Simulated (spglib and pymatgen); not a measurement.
Film: VRe, Cmmm (No. 65), a = 3.0297 Å, b = 4.3733 Å, c = 4.2306 Å, α = β = γ = 90.00°.

Substrate: SrTiO3, Pm-3m (No. 221), a = b = c = 3.9127 Å, α = β = γ = 90.00°; face (001).

Task: Find a small coincidence cell for low-index faces of VRe on SrTiO3 (001), and its misfit.

Result: This is not unique; one that fits is lattice matching after Zur and McGill, cells up to 250 Å², about 3 % in length and 1 % in angle, strain as put on the film; geometry alone, chemistry at the interface ignored.

```
film face  film meshes  substrate meshes  area (Å²)  side 1 (Å)  side 2 (Å)  angle (°)  strain 1 (%)  strain 2 (%)
---------  -----------  ----------------  ---------  ----------  ----------  ---------  ------------  ------------
(100)             none                 –          –           –           –          –             –             –
(010)               12                10      153.1       12.37       12.37       90.0          +2.1          -2.5
(001)               19                 8      122.5        7.83       15.65       90.0          -0.7          -2.0
(110)               18                13      199.0        8.75       22.81       85.6          -1.4          -0.4
```

SrTiO3: The structure is the DFT-relaxed one (GGA, GGA+U or r2SCAN) of Materials Project entry mp-5229.

The structure is the DFT-relaxed one (GGA, GGA+U or r2SCAN) of Materials Project entry mp-1216229. Worked out with spglib and pymatgen to 0.01 Å.
